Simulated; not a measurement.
DFT, PBE, plane waves, the program's default PAW files: Cu(111) slab of 4 layers, 2x2, C adatom, atoms displaced (Cu16C), unrelaxed, 17 atoms. Basis and mesh were picked for this test and aren't claimed converged.

```yaml
cell: 5.11, 5.11, 17.86 Å; 90, 90, 60°
distance_to_the_nearest_atom: 1.95 to 2.54 Å
task: single point
k mesh: 6×6×1
hamiltonian.xc: pbe
kind_of_files: paw
scf.occupations.method: gaussian
scf.occupations.width: 0.2 eV
scf.initial_density.chi_scale: 0.1
output.forces: true
binding of workers (--pin): off
k-point pools (--kpoint-pools): 1
memory maximum (--max-ram): 8GiB
accuracy: medium (default)
basis.precision: auto (default)
basis.xc_grid: 2 (default)
scf.eigensolver.kind: auto (default)
scf.convergence.dr2_threshold: 1e-07 (default)
scf.lower_state_search: light (default)
k-points after symmetry: 20
bands_at_the_start: 171
electrons: 308
plane waves at Γ: 7937
cutoff (eV): 420
FFT grid: 36×36×120
symmetry_operations: 1
```

One run each.

All on 4 threads. The settings tried:
- scf.mixing.algorithm = anderson, scf.mixing.preconditioner = auto (default)
- scf.mixing.algorithm = auto (default), scf.mixing.preconditioner = kerker
- scf.mixing.algorithm = msr1, scf.mixing.preconditioner = auto (default)
- scf.mixing.algorithm = broyden, scf.mixing.preconditioner = none
- scf.mixing.algorithm = auto (default), scf.mixing.preconditioner = local_kerker
- scf.mixing.algorithm = auto (default), scf.mixing.preconditioner = ldos
- scf.mixing.algorithm = auto (default), scf.mixing.preconditioner = none
- scf.mixing.algorithm = broyden, scf.mixing.preconditioner = kerker
- scf.mixing.algorithm = broyden, scf.mixing.preconditioner = auto (default)
- scf.mixing.algorithm = auto (default), scf.mixing.preconditioner = kerker_dos
- scf.mixing.algorithm = auto (default), scf.mixing.preconditioner = auto (default)

Q: Name the extremes by SCF iterations (all cycles of the run, searches included): fewest, most, and any that don't converge.

A: Fewest SCF iterations (all cycles of the run, searches included): scf.mixing.algorithm = auto (default), scf.mixing.preconditioner = auto (default) (18); scf.mixing.algorithm = msr1, scf.mixing.preconditioner = auto (default) (18); scf.mixing.algorithm = auto (default), scf.mixing.preconditioner = ldos (18). Most among those that reach the base run's result: scf.mixing.algorithm = broyden, scf.mixing.preconditioner = kerker (66); scf.mixing.algorithm = auto (default), scf.mixing.preconditioner = kerker (60). All converged.

```json
[
 {"setting": "scf.mixing.algorithm = auto (default), scf.mixing.preconditioner = auto (default)", "SCF iterations (all cycles of the run, searches included)": "18", "applications of H to a band": "119630", "end": "converged"},
 {"setting": "scf.mixing.algorithm = msr1, scf.mixing.preconditioner = auto (default)", "SCF iterations (all cycles of the run, searches included)": "18", "applications of H to a band": "119630", "end": "converged"},
 {"setting": "scf.mixing.algorithm = auto (default), scf.mixing.preconditioner = ldos", "SCF iterations (all cycles of the run, searches included)": "18", "applications of H to a band": "119630", "end": "converged"},
 {"setting": "scf.mixing.algorithm = auto (default), scf.mixing.preconditioner = local_kerker", "SCF iterations (all cycles of the run, searches included)": "23", "applications of H to a band": "143894", "end": "converged"},
 {"setting": "scf.mixing.algorithm = anderson, scf.mixing.preconditioner = auto (default)", "SCF iterations (all cycles of the run, searches included)": "24", "applications of H to a band": "174550", "end": "converged"},
 {"setting": "scf.mixing.algorithm = broyden, scf.mixing.preconditioner = auto (default)", "SCF iterations (all cycles of the run, searches included)": "25", "applications of H to a band": "173336", "end": "converged"},
 {"setting": "scf.mixing.algorithm = auto (default), scf.mixing.preconditioner = none", "SCF iterations (all cycles of the run, searches included)": "25", "applications of H to a band": "265153", "end": "converged"},
 {"setting": "scf.mixing.algorithm = broyden, scf.mixing.preconditioner = none", "SCF iterations (all cycles of the run, searches included)": "25", "applications of H to a band": "276438", "end": "converged"},
 {"setting": "scf.mixing.algorithm = auto (default), scf.mixing.preconditioner = kerker_dos", "SCF iterations (all cycles of the run, searches included)": "48", "applications of H to a band": "252044", "end": "converged"},
 {"setting": "scf.mixing.algorithm = auto (default), scf.mixing.preconditioner = kerker", "SCF iterations (all cycles of the run, searches included)": "60", "applications of H to a band": "305733", "end": "converged"},
 {"setting": "scf.mixing.algorithm = broyden, scf.mixing.preconditioner = kerker", "SCF iterations (all cycles of the run, searches included)": "66", "applications of H to a band": "347149", "end": "converged"}
]
```

12 planned settings were not run, for want of time.

Keys are those of the program.
